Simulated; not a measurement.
Spectroscopic constants of MgS+, multiplicity 4 (an upper state: multiplicity 2 came lower at CCSD(T)/def2-TZVPP on PBE0 minima).

Seven points along R, fitted to fifth degree in 1/R; most abundant isotopes. In def2 and cc sets the state is the lowest found near the PBE0 minimum, followed along R.

Correlated levels freeze the inner cores; with def2 sets outer-core shells near the valence are correlated too.

Codes used: unnamed code (Gaussian orbitals). Each number belongs to the level named beside it.

Energies at CCSD/def2-TZVPP:

```json
[
 {"R (Å)": "2.557976", "E (hartree)": "-597.19702641"},
 {"R (Å)": "2.626739", "E (hartree)": "-597.19826669"},
 {"R (Å)": "2.690001", "E (hartree)": "-597.19883479"},
 {"R (Å)": "2.761514", "E (hartree)": "-597.19896007"},
 {"R (Å)": "2.833027", "E (hartree)": "-597.19866169"},
 {"R (Å)": "2.915543", "E (hartree)": "-597.19792773"},
 {"R (Å)": "3.011811", "E (hartree)": "-597.19670539"}
]
```

### Question
With a reduced mass of 13.7043 u, find the minimum, the force constant and the constants.

### Answer
A fifth-degree polynomial in 1/R puts the minimum at r_e = 2.7441 Å with force constant 38.4 N/m. Then ω_e = (1/2πc)√(k/μ) = 218 cm⁻¹ and B_e = h/(8π²cμr_e²) = 0.1634 cm⁻¹; the cubic and quartic terms give α_e = 0.0018 and ω_e x_e = 1.9 cm⁻¹.

The program is a first-principles code.
